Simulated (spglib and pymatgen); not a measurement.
Space group I4/mmm (No. 139); a = 4.596 Å, b = 4.596 Å, c = 17.905 Å, α = 90.00°, β = 90.00°, γ = 90.00°

```
atom  site  symmetry       x       y       z
----  ----  --------  ------  ------  ------
Pr      4e       4mm  0.0000  0.0000  0.3201
Nd      4c      mmm.  0.0000  0.5000  0.0000
Sb      4e       4mm  0.0000  0.0000  0.1367
```

In the conventional cell, repeated periodically, the Sb atom at (0.0000, 0.0000, 0.1367) of the first cell is replaced by Sc; no atom relaxes.

Question: Which space group has the crystal after this change?

Answer: Tetragonal, point group 4mm (order 8, from 16), Pearson symbol tP12. (No energy is implied.) Sites in one of the equivalent settings:

Space group P4mm (No. 99); a = 4.5961 Å, b = 4.5961 Å, c = 17.9047 Å, α = 90.00°, β = 90.00°, γ = 90.00°

```tsv
atom	site	symmetry	x	y	z
Pr	1b	4mm	0.5000	0.5000	0.1799
Pr	1a	4mm	0.0000	0.0000	0.3201
Nd	2c	2mm.	0.0000	0.5000	0.0000
Sb	1b	4mm	0.5000	0.5000	0.3633
Sc	1a	4mm	0.0000	0.0000	0.1367
Pr	1a	4mm	0.0000	0.0000	0.6799
Pr	1b	4mm	0.5000	0.5000	0.8201
Nd	2c	2mm.	0.0000	0.5000	0.5000
Sb	1a	4mm	0.0000	0.0000	0.8633
Sb	1b	4mm	0.5000	0.5000	0.6367
```

Structure: Materials Project mp-1219742, relaxed with DFT. By spglib and pymatgen, symprec 0.01 Å.
